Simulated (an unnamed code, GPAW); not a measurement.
## Ballistic transport through methylbenzenedithiol between two Al chains, from relaxation to T(E)

Aim: the conductance of methylbenzenedithiol between two Al chains after relaxation, and whether geometry, basis or functional moves it most.

Program: GPAW 26.7.0 and the unnamed code. Level of theory: unnamed-code plane waves; relaxation of the junction with the lead ends held; PAW set soft_1, in the first sound run; inputs show where later runs differ. Results are calculated unless marked as measured.

Report form: the programs' logs are mostly left out.

## 1. The structure

The cell holds 29 atoms: 14 Al, 2 S, 7 C and 6 H. Its edges and angles: a = 16.366 Å, b = 11.189 Å, c = 39.071 Å, α = 90.0°, β = 90.0°, γ = 90.0°. Regions: left lead, 7 atoms (7 Al); channel, 15 atoms (2 S, 7 C and 6 H); right lead, 7 atoms (7 Al). Vacuum lies along a and b. The structure is stacked along c, and the current runs across the ab planes.

## 2. Relaxing the atoms

Transmission follows bond lengths closely, so the atoms between the held lead ends are relaxed first, from a slightly shaken start that lets symmetry break.

input.yaml reads:

```yaml
crystal:
  lattice:
    - [16.3662195091, 0.0, 0.0]
    - [0.0, 11.1887076574, 0.0]
    - [0.0, 0.0, 39.0711640444]
  atoms:
    - { symbol: Al, position: [0.5, 0.5, 0.0307131878] }
    - { symbol: Al, position: [0.5, 0.5, 0.0921395635] }
    - { symbol: Al, position: [0.5, 0.5, 0.1535659391] }
    - { symbol: Al, position: [0.5, 0.5, 0.2149923148] }
    - { symbol: Al, position: [0.5, 0.5, 0.2764186905] }
    - { symbol: Al, position: [0.4992816853, 0.5001338503, 0.3377182282] }
    - { symbol: Al, position: [0.4996921047, 0.5001678904, 0.3990981341] }
    - { symbol: S, position: [0.6021725755, 0.3912218508, 0.4194633381] }
[... 17 atom lines left out ...]
    - { symbol: Al, position: [0.5, 0.5, 0.7850076852] }
    - { symbol: Al, position: [0.5, 0.5, 0.8464340609] }
    - { symbol: Al, position: [0.5, 0.5, 0.9078604365] }
    - { symbol: Al, position: [0.5, 0.5, 0.9692868122] }
kpoints:
  mp_grid: { grid: [1, 1, 2] }
hamiltonian:
  xc: pbe
  pseudopotentials: { kind: paw, paw: { folder: soft_1 } }
scf:
  occupations: { method: fermi_dirac, width: 0.1 }
relax:
  f_tol: 0.03
  max_steps: 80
  constraints: [{ sites: [0, 1, 2, 3, 4, 24, 25, 26, 27, 28] }]
```

Launch:

```console
$ dft run input.yaml --threads 4 --pin off --max-ram 8192MiB --backend cpu --events-out ev --progress --plain --runs-dir out
```

The job ended after 13 min (4 threads of AMD EPYC 9R14 (Zen 4), shared host; peak memory 6.9 GiB).

The steps of the relaxation (22 of 53):

| step | energy less that of the first step (eV) | largest force component (eV/Å) |
| --- | --- | --- |
| 1 | 0.0000 | 4.3779 |
| 3 | -1.2455 | 0.7461 |
| 6 | -1.4948 | 0.0918 |
| 8 | -1.5544 | 0.0816 |
| 11 | -1.6273 | 0.0617 |
| 13 | -1.6543 | 0.1075 |
| 16 | -1.6716 | 0.1000 |
| 18 | -1.6803 | 0.0873 |
| 21 | -1.6887 | 0.0463 |
| 23 | -1.6945 | 0.0984 |
| 26 | -1.7095 | 0.1209 |
| 28 | -1.7226 | 0.0743 |
| 31 | -1.7390 | 0.0577 |
| 33 | -1.7502 | 0.1135 |
| 36 | -1.7627 | 0.2128 |
| 38 | -1.7753 | 0.1033 |
| 41 | -1.7864 | 0.1298 |
| 43 | -1.7931 | 0.1437 |
| 46 | -1.8006 | 0.0439 |
| 48 | -1.8029 | 0.0658 |
| 51 | -1.8042 | 0.0174 |
| 53 | -1.8045 | 0.0083 |

The atoms that moved most (Å):

| atom | dx | dy | dz | length |
| --- | --- | --- | --- | --- |
| H21 | -3.318 | 2.012 | 0.765 | 3.955 |
| H16 | -2.478 | 2.491 | 1.503 | 3.821 |
| H20 | -2.457 | 2.239 | 1.165 | 3.523 |
| C19 | -2.633 | 2.107 | 0.997 | 3.516 |
| S22 | -2.853 | 0.866 | -0.453 | 3.016 |
| H11 | -1.172 | 1.845 | 1.194 | 2.491 |
| C15 | -1.968 | 1.351 | 0.491 | 2.437 |
| C18 | -1.904 | 0.850 | -0.139 | 2.090 |

The relaxed structure:

```cif
data_structure
_symmetry_space_group_name_H-M 'P 1'
_symmetry_Int_Tables_number 1
_cell_length_a 16.3662
_cell_length_b 11.1887
_cell_length_c 39.0712
_cell_angle_alpha 90.000
_cell_angle_beta 90.000
_cell_angle_gamma 90.000
_cell_volume 7154.59
loop_
_atom_site_label
_atom_site_type_symbol
_atom_site_fract_x
_atom_site_fract_y
_atom_site_fract_z
_atom_site_occupancy
Al1 Al 0.50000 0.50000 0.03071 1
Al2 Al 0.50000 0.50000 0.09214 1
Al3 Al 0.50000 0.50000 0.15357 1
Al4 Al 0.50000 0.50000 0.21499 1
Al5 Al 0.50000 0.50000 0.27642 1
Al6 Al 0.59793 0.48012 0.32702 1
Al7 Al 0.54129 0.48467 0.38956 1
S8 S 0.62584 0.45211 0.43379 1
C9 C 0.56406 0.45199 0.47138 1
H10 H 0.46194 0.35208 0.45058 1
H11 H 0.65549 0.54767 0.50001 1
C12 C 0.48728 0.39656 0.47305 1
C13 C 0.59570 0.50475 0.50111 1
C14 C 0.44367 0.39612 0.50358 1
C15 C 0.55317 0.50394 0.53223 1
H16 H 0.64985 0.60148 0.55758 1
H17 H 0.38394 0.35315 0.50466 1
C18 C 0.47555 0.44900 0.53335 1
C19 C 0.59049 0.56048 0.56327 1
H20 H 0.60110 0.49370 0.58371 1
H21 H 0.55058 0.63078 0.57397 1
S22 S 0.41117 0.44310 0.56997 1
Al23 Al 0.46650 0.48938 0.62064 1
Al24 Al 0.38895 0.50720 0.67823 1
Al25 Al 0.50000 0.50000 0.72358 1
Al26 Al 0.50000 0.50000 0.78501 1
Al27 Al 0.50000 0.50000 0.84643 1
Al28 Al 0.50000 0.50000 0.90786 1
Al29 Al 0.50000 0.50000 0.96929 1
```

Numbers from this step:

```
free energy         : -11156.7996 eV
smearing term TS    : 0.6138 eV
symmetry operations : 1
```

The relaxation lowered the energy of the cell by 1.80 eV.

## 3. Plane waves, PBE

A plane-wave run comes first: its basis does not favour the atoms, so it serves as the reference for the orbital bases.

This step: unnamed-code plane waves; Landauer transmission by layers, zero bias; PAW set soft_1 (unnamed code).

input.yaml reads:

```yaml
crystal:
  lattice:
    - [16.3662195091, 0.0, 0.0]
    - [0.0, 11.1887076574, 0.0]
    - [0.0, 0.0, 39.0711640444]
  atoms:
    - { symbol: Al, position: [0.5, 0.5, 0.0307131878] }
    - { symbol: Al, position: [0.5, 0.5, 0.0921395635] }
    - { symbol: Al, position: [0.5, 0.5, 0.1535659391] }
    - { symbol: Al, position: [0.5, 0.5, 0.2149923148] }
    - { symbol: Al, position: [0.5, 0.5, 0.2764186905] }
    - { symbol: Al, position: [0.5979313975, 0.4801162682, 0.3270178252] }
    - { symbol: Al, position: [0.5412947032, 0.4846661068, 0.3895571656] }
    - { symbol: S, position: [0.6258396611, 0.4521102982, 0.4337888803] }
[... 17 atom lines left out ...]
    - { symbol: Al, position: [0.5, 0.5, 0.7850076852] }
    - { symbol: Al, position: [0.5, 0.5, 0.8464340609] }
    - { symbol: Al, position: [0.5, 0.5, 0.9078604365] }
    - { symbol: Al, position: [0.5, 0.5, 0.9692868122] }
kpoints:
  mp_grid: { grid: [1, 1, 2] }
hamiltonian:
  xc: pbe
  pseudopotentials: { kind: paw, paw: { folder: soft_1 } }
scf:
  occupations: { method: fermi_dirac, width: 0.1 }
output:
  transmission:
    leads: [[0, 1]]
    e_range: [-2, 2]
    de: 0.025
    kmesh: [1, 1]
    reduced_basis: true
  write_potential: true
  write_density: true
  volumetric_format: npy
```

Elapsed: 1.1 s, on 4 threads; peak memory 0.52 GiB.

The run ended with an error.

The program's message: “Error: memory limit exceeded: the `transmission` phase of `transmission` needs 8.43 GiB against the run's memory maximum of 8.00 GiB; largest carriers: transmission 7.43 GiB, source scf tables 0.62 Gi …”

## 4. Double-zeta polarised basis

The script solves lead and junction separately, takes H and S in the orbital basis, and joins semi-infinite leads through their self-energies; the dzp basis is the working standard.

This step: GPAW LCAO, PAW setups; Landauer transmission from Green's functions with principal layers (ASE), zero bias (GPAW 26.7.0).

run.py reads:

```python
import json
import numpy as np
from ase import Atoms
from ase.transport.calculators import TransportCalculator
from gpaw import GPAW, FermiDirac
from gpaw.lcao.tools import get_lcao_hamiltonian
from scipy.linalg import eigh

# The junction with lead layers at both ends, along the third cell vector
device = Atoms(
    ['Al', 'Al', 'Al', 'Al', 'Al', 'Al', 'Al', 'S', 'C', 'H', 'H', 'C', 'C', 'C', 'C', 'H', 'H', 'C', 'C', 'H', 'H', 'S', 'Al', 'Al', 'Al', 'Al', 'Al', 'Al', 'Al'],
    positions=[
        [8.18311, 5.59435, 1.20000],
        [8.18311, 5.59435, 3.60000],
        [8.18311, 5.59435, 6.00000],
        [8.18311, 5.59435, 8.40000],
        [8.18311, 5.59435, 10.80000],
        [9.78588, 5.37188, 12.77697],
        [8.85895, 5.42279, 15.22045],
        [10.24263, 5.05853, 16.94864],
        [9.23148, 5.05714, 18.41753],
        [7.56023, 3.93931, 17.60470],
        [10.72795, 6.12777, 19.53614],
        [7.97500, 4.43696, 18.48264],
        [9.74928, 5.64751, 19.57896],
        [7.26116, 4.43211, 19.67552],
        [9.05327, 5.63845, 20.79476],
        [10.63554, 6.72976, 21.78548],
        [6.28364, 3.95133, 19.71766],
        [7.78302, 5.02376, 20.83862],
        [9.66406, 6.27105, 22.00765],
        [9.83765, 5.52390, 22.80640],
        [9.01091, 7.05761, 22.42550],
        [6.72935, 4.95774, 22.26927],
        [7.63484, 5.47548, 24.24931],
        [6.36571, 5.67495, 26.49910],
        [8.18311, 5.59435, 28.27116],
        [8.18311, 5.59435, 30.67116],
        [8.18311, 5.59435, 33.07116],
        [8.18311, 5.59435, 35.47116],
        [8.18311, 5.59435, 37.87116]],
    cell=[[16.36622, 0.0, 0.0], [0.0, 11.18871, 0.0], [0.0, 0.0, 39.07116]],
    pbc=True)

# One principal layer of the lead: the first 4 atoms of the device
lead = Atoms(
    ['Al', 'Al', 'Al', 'Al'],
    positions=[
        [8.18311, 5.59435, 1.20000],
        [8.18311, 5.59435, 3.60000],
        [8.18311, 5.59435, 6.00000],
        [8.18311, 5.59435, 8.40000]],
    cell=[[16.36622, 0.0, 0.0], [0.0, 11.18871, 0.0], [0.0, 0.0, 9.6]],
    pbc=True)

settings = dict(mode='lcao', basis='dzp', xc='PBE', h=0.2,
                occupations=FermiDirac(0.1), maxiter=250,
                mixer=dict(beta=0.1, nmaxold=8, weight=100.0),
                convergence=dict(density=0.0001))
energies = np.arange(-2, 2 + 1e-9, 0.025)
eta = 0.0001
n1, n2 = 1, 1
# k and -k transmit alike, so half of the mesh across the current serves
mesh = [(i, j) for i in range(n1) for j in range(n2) if (i, j) <= (-i % n1, -j % n2)]
weights = np.array([1 if (i, j) == (-i % n1, -j % n2) else 2 for i, j in mesh]) / (n1 * n2)

# [... helper functions left out ...]
fermi_lead = ground_state(lead, (1, 1, 12), 'lead.txt')
fermi_device = ground_state(device, (1, 1, 2), 'device.txt')
# [... loop over the mesh left out, but for ...]
        # Shift the lead onto the potential of the device's first layer
        shift = ((H[:, 0, 0] - H0[:, 0, 0]) / S0[0, 0]).real.mean()
# [...]
kT = 8.617333e-5 * 300
bias = [0.1, 0.2, 0.5, 1.0, 1.5, 2.0]
# [... integrals and printing left out ...]
```

Launch:

```console
$ OMP_NUM_THREADS=1 OPENBLAS_NUM_THREADS=1 python run.py
```

Numbers from this step:

* conductance: 0.01221 G₀
* thermopower: -9.847 μV/K
* largest coupling past the next principal layer: 1.37e-15 eV
* largest misfit of the first principal layer: 0.06497 eV
* shift that aligns the lead: 0.01989 eV
* basis functions of the junction: 329
* basis functions of a principal layer: 52
* transmission at the Fermi level (one spin): 0.01239
* open channels of the lead at the Fermi level (one spin): 2

One spin. The transmission, zone mean by energy, zero at the Fermi level:

energy (eV), transmission, zone mean and a bar:
```
   -2.000      0.005 
   -1.800      0.040 ##
   -1.600      0.459 ###################
   -1.550      0.516 ######################
   -1.400      0.299 #############
   -1.325      0.714 ##############################
   -1.200      0.000 
   -1.000      0.000 
   -0.800      0.000 
   -0.600      0.000 
   -0.400      0.000 
   -0.200      0.005 
    0.000      0.012 #
    0.200      0.014 #
    0.400      0.017 #
    0.600      0.020 #
    0.800      0.022 #
    1.000      0.026 #
    1.200      0.033 #
    1.400      0.045 ##
    1.600      0.045 ##
    1.800      0.059 ##
    2.000      0.109 #####
```

Crossings of the lead's bands, unfolded to its shortest repeat. Table of open channels, zone mean by energy, zero at the Fermi level:

energy (eV), open channels, zone mean and a bar:
```
   -2.000       1.00 ##########
   -1.800       1.00 ##########
   -1.600       1.00 ##########
   -1.400       1.00 ##########
   -1.200       0.00 
   -1.000       0.00 
   -0.800       0.00 
   -0.600       0.00 
   -0.400       0.00 
   -0.200       2.00 ####################
    0.000       2.00 ####################
    0.200       2.00 ####################
    0.400       2.00 ####################
    0.600       2.00 ####################
    0.800       2.00 ####################
    1.000       3.00 ##############################
    1.200       3.00 ##############################
    1.400       3.00 ##############################
    1.600       3.00 ##############################
    1.800       3.00 ##############################
    2.000       3.00 ##############################
```

Not self-consistent under bias; the bias window is split evenly. Current through one cell, from the zero-bias transmission against bias:

| bias (V) | current through one cell, from the zero-bias transmission (μA) |
| --- | --- |
| 0.100 | 0.0941 |
| 0.200 | 0.185 |
| 0.500 | 0.424 |
| 1.000 | 0.766 |
| 1.500 | 1.16 |
| 2.000 | 1.62 |

Table of transmission of the three most open eigenchannels by energy, zero at the Fermi level:

| energy (eV) | channel 1 | channel 2 | channel 3 |
| --- | --- | --- | --- |
| -2.000 | 0.00484 | 0 | 0 |
| -1.800 | 0.0401 | 0 | 0 |
| -1.600 | 0.459 | 0 | 0 |
| -1.400 | 0.299 | 0 | 0 |
| -1.200 | 4.4e-10 | 0 | 0 |
| -1.000 | 5.0e-12 | 0 | 0 |
| -0.800 | 3.6e-11 | 0 | 0 |
| -0.600 | 0 | 0 | 0 |
| -0.400 | 3.8e-11 | 1.5e-12 | 0 |
| -0.200 | 0.00534 | 9.5e-5 | 0 |
| 0.000 | 0.0121 | 3.1e-4 | 0 |
| 0.200 | 0.0136 | 5.0e-4 | 0 |
| 0.400 | 0.0165 | 6.0e-4 | 0 |
| 0.600 | 0.0195 | 6.9e-4 | 0 |
| 0.800 | 0.0217 | 7.9e-4 | 0 |
| 1.000 | 0.0244 | 0.00160 | 2.9e-5 |
| 1.200 | 0.0292 | 0.00391 | 9.5e-5 |
| 1.400 | 0.0379 | 0.00659 | 1.5e-4 |
| 1.600 | 0.0405 | 0.00472 | 1.6e-4 |
| 1.800 | 0.0568 | 0.00244 | 8.7e-5 |
| 2.000 | 0.107 | 0.00190 | 1.9e-5 |

Couplings past the next layer reach 1.4e-15 eV, small enough to drop; the matrix elements of the cell's first layer differ from the bulk lead's by up to 0.065 eV. That layer keeps its own values in the calculation, and only beyond it is the lead taken as perfect. The Fermi levels of lead and junction count from different zeros of potential, one for each periodic cell; with both set to zero, the small remaining shift is what aligns them. By hand: G = 0.01221 × 77.48 μS = 0.946 μS, a resistance of 1057 kΩ; at 0.1 V a linear junction would pass 0.0946 μA, and the integral over the bias window gives 0.0941 μA. Mott's formula, S = -(π²/3)(k_B²T/e) d ln T/dE, has the prefactor 7.33 μV/K·eV at 300 K; T = 0.01199 at -0.025 eV and 0.01269 at 0.025 eV give a slope of 1.14 per eV and S = -8.33 μV/K, beside -9.85 μV/K from the thermal integral, which interpolates the same grid.

## 5. GPAW, szp: basis = "szp(dzp)"

One radial function a shell plus polarisation makes the matrices smaller; the question is what that costs.

Changes to run.py since step 4:

```diff
@@ -55,3 +55,3 @@
 
-settings = dict(mode='lcao', basis='dzp', xc='PBE', h=0.2,
+settings = dict(mode='lcao', basis='szp(dzp)', xc='PBE', h=0.2,
                 occupations=FermiDirac(0.1), maxiter=250,
```

This step gave:

```
conductance                                    : 0.01396 G₀
thermopower                                    : -12.73 μV/K
largest coupling past the next principal layer : 1.49e-15 eV
largest misfit of the first principal layer    : 0.07312 eV
shift that aligns the lead                     : 0.02864 eV
basis functions of the junction                : 231
basis functions of a principal layer           : 36
transmission at the Fermi level (one spin)     : 0.01419
```

One spin. The transmission, zone mean by energy, zero at the Fermi level:

energy (eV), transmission, zone mean and a bar:
```
   -2.000       0.02 
   -1.800       0.29 #########
   -1.600       0.83 #########################
   -1.400       0.01 
   -1.200       0.00 
   -1.000       0.00 
   -0.800       0.00 
   -0.600       0.00 
   -0.400       0.00 
   -0.200       0.00 
    0.000       0.01 
    0.200       0.02 #
    0.400       0.02 #
    0.600       0.03 #
    0.800       0.04 #
    1.000       0.05 #
    1.200       0.07 ##
    1.400       0.11 ###
    1.600       0.20 ######
    1.800       0.51 ###############
    2.000       0.99 ##############################
```

Crossings of the lead's bands, unfolded to its shortest repeat. Open channels, zone mean against energy, zero at the Fermi level:

| energy (eV) | open channels, zone mean |
| --- | --- |
| -2.000 | 1 |
| -1.900 | 1 |
| -1.800 | 1 |
| -1.700 | 1 |
| -1.600 | 1 |
| -1.500 | 1 |
| -1.400 | 1 |
| -1.300 | 0 |
| -1.200 | 0 |
| -1.100 | 0 |
| -1.000 | 0 |
| -0.900 | 0 |
| -0.800 | 0 |
| -0.700 | 0 |
| -0.600 | 0 |
| -0.500 | 0 |
| -0.400 | 0 |
| -0.300 | 2 |
| -0.200 | 2 |
| -0.100 | 2 |
| 0.000 | 2 |
| 0.100 | 2 |
| 0.200 | 2 |
| 0.300 | 2 |
| 0.400 | 2 |
| 0.500 | 2 |
| 0.600 | 2 |
| 0.700 | 2 |
| 0.800 | 3 |
| 0.900 | 3 |
| 1.000 | 3 |
| 1.100 | 3 |
| 1.200 | 3 |
| 1.300 | 3 |
| 1.400 | 3 |
| 1.500 | 3 |
| 1.600 | 3 |
| 1.700 | 3 |
| 1.800 | 3 |
| 1.900 | 3 |
| 2.000 | 3 |

Not self-consistent under bias; the bias window is split evenly. The current through one cell, from the zero-bias transmission by bias:

| bias (V) | current through one cell, from the zero-bias transmission (μA) |
| --- | --- |
| 0.100 | 0.108 |
| 0.200 | 0.211 |
| 0.500 | 0.487 |
| 1.000 | 0.949 |
| 1.500 | 1.55 |
| 2.000 | 2.36 |

Transmission of the three most open eigenchannels against energy, zero at the Fermi level:

| energy (eV) | channel 1 | channel 2 | channel 3 |
| --- | --- | --- | --- |
| -2.000 | 0.0153 | 0 | 0 |
| -1.900 | 0.0590 | 0 | 0 |
| -1.800 | 0.290 | 0 | 0 |
| -1.700 | 0.690 | 0 | 0 |
| -1.600 | 0.828 | 0 | 0 |
| -1.500 | 0.319 | 0 | 0 |
| -1.400 | 0.00987 | 0 | 0 |
| -1.300 | 2.2e-10 | 0 | 0 |
| -1.200 | 1.2e-11 | 0 | 0 |
| -1.100 | 2.8e-12 | 0 | 0 |
| -1.000 | 1.8e-12 | 0 | 0 |
| -0.900 | 4.3e-12 | 0 | 0 |
| -0.800 | 2.2e-11 | 0 | 0 |
| -0.700 | 2.0e-12 | 0 | 0 |
| -0.600 | 0 | 0 | 0 |
| -0.500 | 0 | 0 | 0 |
| -0.400 | 0 | 0 | 0 |
| -0.300 | 0.00184 | 4.6e-5 | 0 |
| -0.200 | 0.00480 | 1.1e-4 | 0 |
| -0.100 | 0.0104 | 2.4e-4 | 0 |
| 0.000 | 0.0138 | 4.3e-4 | 0 |
| 0.100 | 0.0151 | 6.1e-4 | 0 |
| 0.200 | 0.0167 | 7.6e-4 | 0 |
| 0.300 | 0.0195 | 9.1e-4 | 0 |
| 0.400 | 0.0228 | 0.00109 | 0 |
| 0.500 | 0.0261 | 0.00129 | 0 |
| 0.600 | 0.0290 | 0.00150 | 0 |
| 0.700 | 0.0317 | 0.00169 | 1.1e-12 |
| 0.800 | 0.0355 | 0.00198 | 5.2e-6 |
| 0.900 | 0.0395 | 0.00277 | 3.3e-5 |
| 1.000 | 0.0446 | 0.00383 | 5.8e-5 |
| 1.100 | 0.0518 | 0.00551 | 8.2e-5 |
| 1.200 | 0.0622 | 0.00803 | 1.0e-4 |
| 1.300 | 0.0776 | 0.0113 | 1.2e-4 |
| 1.400 | 0.0998 | 0.0140 | 1.4e-4 |
| 1.500 | 0.132 | 0.0144 | 1.3e-4 |
| 1.600 | 0.187 | 0.0128 | 1.0e-4 |
| 1.700 | 0.291 | 0.0119 | 5.3e-5 |
| 1.800 | 0.491 | 0.0165 | 1.8e-6 |
| 1.900 | 0.873 | 0.0796 | 1.2e-4 |
| 2.000 | 0.990 | 0.00411 | 4.6e-4 |

The conductance, 0.0140 G₀, lies 14 % above that of the dzp run.

## 6. GPAW, sz: basis = "sz(dzp)"

One function for each valence shell of the setup, as for a first survey of a large system.

Changes to run.py since step 5:

```diff
@@ -55,3 +55,3 @@
 
-settings = dict(mode='lcao', basis='szp(dzp)', xc='PBE', h=0.2,
+settings = dict(mode='lcao', basis='sz(dzp)', xc='PBE', h=0.2,
                 occupations=FermiDirac(0.1), maxiter=250,
```

This step gave:

```yaml
conductance: 0.01775 G₀
thermopower: -12.21 μV/K
largest_coupling_past_the_next_principal_layer: 1.12e-15 eV
largest_misfit_of_the_first_principal_layer: 0.08841 eV
shift_that_aligns_the_lead: 0.03746 eV
basis_functions_of_the_junction: 98
basis_functions_of_a_principal_layer: 16
transmission_at_the_fermi_level_one_spin: 0.01805
```

The conductance, 0.0178 G₀, lies 45 % above that of the dzp run.

## 7. revPBE in the dzp basis: xc = "revPBE"

Back in the dzp basis, the functional changes from PBE to revPBE, to set the spread between functionals beside that between bases.

Changes to run.py since step 6:

```diff
@@ -55,3 +55,3 @@
 
-settings = dict(mode='lcao', basis='sz(dzp)', xc='PBE', h=0.2,
+settings = dict(mode='lcao', basis='dzp', xc='revPBE', h=0.2,
                 occupations=FermiDirac(0.1), maxiter=250,
```

This step gave:

- conductance: 0.01143 G₀
- thermopower: -10.12 μV/K
- largest coupling past the next principal layer: 1.05e-15 eV
- largest misfit of the first principal layer: 0.06350 eV
- shift that aligns the lead: 0.01866 eV
- basis functions of the junction: 329
- basis functions of a principal layer: 52
- transmission at the Fermi level (one spin): 0.01158

The conductance, 0.0114 G₀, lies 6.4 % below that of the dzp run.

(Continued in part 2 of 2.)

[Logs are printed without paths, hosts, clocks, repeated set-up lines and the standing remarks that a program may print on its own settings, such as how far it seeks lower states.]

[Hosts, paths, dates, database ids (printed as entryN), source tags and the programs' standing remarks are cut or masked in the printed files.]
